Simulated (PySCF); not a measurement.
Gas-phase reaction: C2HF5 + 3 CH2CHF → 4 CHF2 + C4H6 (butadiene)

Method: PySCF energies (xtb for GFN2) plus ideal-gas RRHO corrections (1 bar). † marks an energy on the PBE0/def2-TZVP geometry and frequencies; other levels use their own. Open shells (unrestricted): CHF2 (multiplicity 2); the rest are closed-shell singlets. GFN2 has no spin-polarisation term. B3LYP is the form with VWN-RPA correlation. CHF2: computed as isolated molecules; such fragments, hydroxides, amides, oligomers or adducts are transient or little studied in the gas. The harmonic model lacks anharmonicity and excited electronic states, which grow with temperature; levels with a mode under 35 cm⁻¹ are left out. Internal rotation in C2HF5, C4H6 (butadiene) is treated as a harmonic vibration of one conformer, which makes the entropy rough.

ΔH° and ΔS° at 298 K: B3LYP/def2-TZVP† 617 kJ, 211 J/K; GFN2-xTB 780 kJ, 206 J/K; HF/def2-TZVP† 454 kJ, 211 J/K; M06-2X/def2-TZVP† 668 kJ, 211 J/K.

Question: With the heat capacities included, give log10 K (1 bar) at 500, 800, 1400, 2000, 2500 K from B3LYP/def2-TZVP†, GFN2-xTB, HF/def2-TZVP†, M06-2X/def2-TZVP†.

Answer: 
```csv
T (K),B3LYP/def2-TZVP†,GFN2-xTB,HF/def2-TZVP†,M06-2X/def2-TZVP†
500,-53.4,-70.8,-36.4,-58.8
800,-29.4,-40.3,-18.7,-32.7
1400,-12.3,-18.6,-6.2,-14.2
2000,-5.6,-10.0,-1.3,-6.9
2500,-2.5,-6.1,0.9,-3.6
```
